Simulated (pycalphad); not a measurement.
Source of the numbers: pycalphad with the COST 507 light-alloy database (1999); pressure 1 atm. These are 1990s assessments: newer ones move some temperatures and phases. Amounts are mole fractions of atoms.

Q: Give the equilibrium state of Mg-25.6Li-1.17Al (at.%) at 497 °C.

A: 
```
T = 770.00 K, P = 101325 Pa, N = 1 mol of atoms
G = -36682 J/mol, H = 11797 J/mol, S = 62.96 J/(mol K)  (SER reference)
chemical potentials (J/mol): Mg -33435, Li -45206, Al -53378
phase             fraction      x(Mg)      x(Li)      x(Al)
BCC_A2              0.9924     0.7317     0.2566     0.0117
HCP_A3              0.0076     0.8148     0.1735     0.0117
```

Q: Give the equilibrium state of Mg-25.6Li-1.17Al (at.%) at 277 °C.

A: bcc, fraction 0.628, with 29.4 Li, 0.49 Al at.%; hcp, fraction 0.356, with 17.8 Li, 0.52 Al at.%; ALLI, fraction 0.016, with 50.1 Li, 42.5 Al at.%.

Database names, with the compositions (at.%) that they take in these runs: ALLI: Li 50 Al 42 Mg 7. BCC_A2 is bcc; HCP_A3 is hcp.
